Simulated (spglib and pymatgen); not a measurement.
## Gd3ErNi4: one structure

Given:

```
Gd3ErNi4
1.0
    3.72613     0.00000     0.00000
    0.00000     4.20054     0.00000
    0.00000     0.00000    10.18260
Gd Er Ni
3 1 4
Cartesian
  0.00000   2.10027   8.77027
  0.00000   0.00000   1.46324
  1.86306   0.00000   6.48428
  1.86306   2.10027   3.68406
  1.86306   2.10027   0.74740
  0.00000   2.10027   5.75826
  0.00000   0.00000   4.34186
  1.86306   0.00000   9.48204
```

Task: Determine the space group and list the independent atoms.

Result: Orthorhombic, point group mm2, Pearson symbol oP8; the primitive cell holds 8 atoms. Sites, in one of the equivalent choices of origin:

Space group Pmm2 (No. 25); a = 3.7261 Å, b = 4.2005 Å, c = 10.1826 Å, α = β = γ = 90.00°

```csv
atom,site,symmetry,x,y,z
Gd,1b,mm2,0.0000,0.5000,0.8613
Gd,1a,mm2,0.0000,0.0000,0.1437
Gd,1c,mm2,0.5000,0.0000,0.6368
Er,1d,mm2,0.5000,0.5000,0.3618
Ni,1d,mm2,0.5000,0.5000,0.0734
Ni,1b,mm2,0.0000,0.5000,0.5655
Ni,1a,mm2,0.0000,0.0000,0.4264
Ni,1c,mm2,0.5000,0.0000,0.9312
```

Coordinates from mp-1224942 of the Materials Project (computed, not measured). By spglib and pymatgen, symprec 0.01 Å.
